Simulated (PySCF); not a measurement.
Gas-phase reaction: BaOH + HO2 → Ba(OH)2 + O

Method: PySCF energies plus ideal-gas RRHO corrections (1 bar). The comparison is the NASA 1993 polynomial table, which mixes measured and estimated data. † marks an energy on the PBE0/def2-TZVP geometry and frequencies; other levels use their own. MP2 and CCSD(T) freeze the core. Open shells (unrestricted): BaOH (multiplicity 2), HO2 (multiplicity 2), O (multiplicity 3); the rest are closed-shell singlets. Spin-orbit splitting is ignored; it lowers the true energy and changes the entropy of O. B3LYP is the form with VWN-RPA correlation. Ba: scalar-relativistic def2 core potential, no spin-orbit coupling. MP2 isn't extrapolated to the basis-set limit. CCSD(T) isn't extrapolated to the basis-set limit. The table's entry may be an old estimate for BaOH, HO2, Ba(OH)2 (not checked at source).

| level | ΔH°(298 K), kJ |
|---|---|
| table | -163.5 |
| B3LYP/def2-TZVP† | -131.4 |
| BLYP/def2-TZVP† | [?] |
| CCSD(T)/def2-TZVPP† | -161.3 |
| M06-2X/def2-TZVP† | -147.8 |
| MP2/def2-SVP† | [?] |
| PBE/def2-SVP | -63.8 |
| PBE0/def2-SVP† | [?] |
| r2SCAN/def2-TZVP† | -131.8 |
| LDA/def2-TZVP† | [?] |
| ωB97X-V/def2-TZVP† | -145.0 |

### Question
Some entries are withheld; supply them.

### Answer

- BLYP/def2-TZVP†, ΔH°(298 K), kJ: -100.9
- MP2/def2-SVP†, ΔH°(298 K), kJ: -159.2
- PBE0/def2-SVP†, ΔH°(298 K), kJ: -108.9
- LDA/def2-TZVP†, ΔH°(298 K), kJ: -31.1
